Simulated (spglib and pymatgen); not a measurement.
Space group P6₃/mmc (No. 194); a = 8.2776 Å, b = 8.2776 Å, c = 8.3358 Å, α = 90.00°, β = 90.00°, γ = 120.00°

```tsv
atom	site	symmetry	x	y	z
Nd	2b	-6m2	0.0000	0.0000	0.2500
Nd	6h	mm2	0.5055	0.0109	0.2500
Si	12k	.m.	0.3335	0.1668	0.0024
Rh	4f	3m.	0.3333	0.6667	0.0241
```

Q: Do the factor-group analysis of the Γ-point phonons.

A: Point group 6/mmm, 24 atoms in the primitive cell, 72 modes. Γ = 4A1g + 2A2g + 5B1g + B2g + 5E1g + 7E2g + A1u + 5A2u + 2B1u + 4B2u + 7E1u + 5E2u. Acoustic: A2u + E1u. IR active: 4A2u + 6E1u. Raman active: 4A1g + 5E1g + 7E2g. Silent: 2A2g + 5B1g + B2g + A1u + 2B1u + 4B2u + 5E2u. (Labels as in phonopy's character tables, standard setting.)

Structure: Materials Project mp-5082, relaxed with DFT. Worked out with spglib and pymatgen to 0.01 Å.
